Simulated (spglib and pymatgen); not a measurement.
Total pair distribution g(r) of the ideal crystal, all pairs weighted alike, broadened by a Gaussian of σ = 0.08 Å:

```
r (Å)  g(r)
-----  ----
1.3    0.00
1.4    0.01
1.5    0.25
1.6    1.85
1.7    4.84
1.8    3.86
1.9    0.75
2.0    0.03
2.1    0.00
2.2    0.00
2.3    0.05
2.4    0.36
2.5    0.54
2.6    0.17
2.7    0.01
2.8    0.03
2.9    0.67
3.0    3.11
3.1    4.51
3.2    2.70
3.3    0.50
3.4    0.02
3.5    0.00
3.6    0.00
3.7    0.00
3.8    0.00
3.9    0.05
4.0    0.70
4.1    2.08
4.2    1.46
4.3    0.87
4.4    2.59
4.5    2.80
4.6    0.84
4.7    0.24
4.8    0.56
4.9    0.38
5.0    0.13
5.1    0.88
5.2    2.04
5.3    1.01
5.4    0.39
5.5    0.88
5.6    0.68
5.7    1.15
5.8    2.75
5.9    2.04
6.0    0.85
```

Task: To which candidate does the pair distribution belong?
(A) EuB2Rh3, P6/mmm (No. 191), a = b = 5.6116 Å, c = 2.9370 Å, α = β = 90.00°, γ = 120.00°
(B) Eu2B4Rh5, Fmmm (No. 69), a = 5.5060 Å, b = 9.9412 Å, c = 11.2515 Å, α = β = γ = 90.00°
(C) Eu3B2Pt7, R-3m, hexagonal axes (No. 166), a = b = 5.5577 Å, c = 22.9874 Å, α = β = 90.00°, γ = 120.00°
(D) CeEuB12, P4/mmm (No. 123), a = b = 5.8586 Å, c = 4.1390 Å, α = β = γ = 90.00°

Result: D, CeEuB12, P4/mmm (No. 123), a = b = 5.8586 Å, c = 4.1390 Å, α = β = γ = 90.00°

Other candidates: Eu2B4Rh5, DFT-relaxed, Materials Project mp-570529; EuB2Rh3, DFT-relaxed, Materials Project mp-21127; Eu3B2Pt7, DFT-relaxed, Materials Project mp-1102298.

Structure: Materials Project mp-1226734, relaxed with DFT. Worked out with spglib and pymatgen to 0.01 Å.
